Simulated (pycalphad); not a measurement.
CALPHAD calculation (pycalphad, COST 507 light-alloy database (1999)), 1 atm. The data set is of 1999 and partly superseded. Amounts are mole fractions of atoms. Diffusion is slow at the low end, where real alloys seldom reach equilibrium.

Question: Give the equilibrium state of Mg-1.247Al-0.7796Cu (wt.%) at 910 K.

Answer: 
```
T = 910.00 K, P = 101325 Pa, N = 1 mol of atoms
G = -41080 J/mol, H = 22214 J/mol, S = 69.55 J/(mol K)  (SER reference)
chemical potentials (J/mol): Mg -40572, Al -69388, Cu -101415
phase             fraction      x(Mg)      x(Al)      x(Cu)
LIQUID              0.5952     0.9791     0.0158     0.0050
HCP_A3              0.4048     0.9953     0.0046   2.12e-05
```

Question: Give the equilibrium state of Mg-1.247Al-0.7796Cu (wt.%) at 370 K.

Answer: HCP_A3, fraction 0.984, with 0.48 Al, <0.01 Cu wt.%; QPHASE, fraction 0.016, with 36.0 Al, 36.3 Cu wt.%.

Database names, with the compositions (at.%) that they take in these runs: QPHASE: Al 44 Mg 38 Cu 19. HCP_A3 is hcp.
